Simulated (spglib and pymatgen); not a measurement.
**NdCd₂: one structure**

A powder of NdCd2 is hexagonal.

Simulated powder pattern, Cu Kα, λ = 1.54184 Å (kinematic, ideal powder, no thermal factors, no anomalous dispersion; the 18 strongest lines at most, above 1 %, up to 2θ = 90°):

```
2θ (°)  I/Imax (%)
------  ----------
20.35          1.8
25.54          3.7
32.87          100
35.63           84
44.35          4.6
49.25           31
52.46          9.0
62.26           31
64.00           15
65.04           28
70.08          1.0
75.46          8.9
84.78           13
86.65          6.2
87.27           13
```

Task: Index the lines and give the lattice centring and cell parameters.

Result: Centring P, a = b = 5.039 Å, c = 3.488 Å, α = β = 90.00°, γ = 120.00°. Lines: 20.35° (1 0 -1 0), 25.54° (0001), 32.87° (1 0 -1 1), 35.63° (1 1 -2 0), 44.35° (1 1 -2 1), 49.25° (2 0 -2 1), 52.46° (0002), 62.26° (2 1 -3 1), 64.00° (3 0 -3 0), 65.04° (1 1 -2 2), 70.08° (3 0 -3 1), 75.46° (2 2 -4 0), 84.78° (3 1 -4 1), 86.65° (1 0 -1 3), 87.27° (3 0 -3 2). The structure behind the pattern has space group P6/mmm (No. 191); the lines alone need not fix it.

Structure: Materials Project mp-1008865, relaxed with DFT. Analysis: spglib and pymatgen, 0.01 Å.
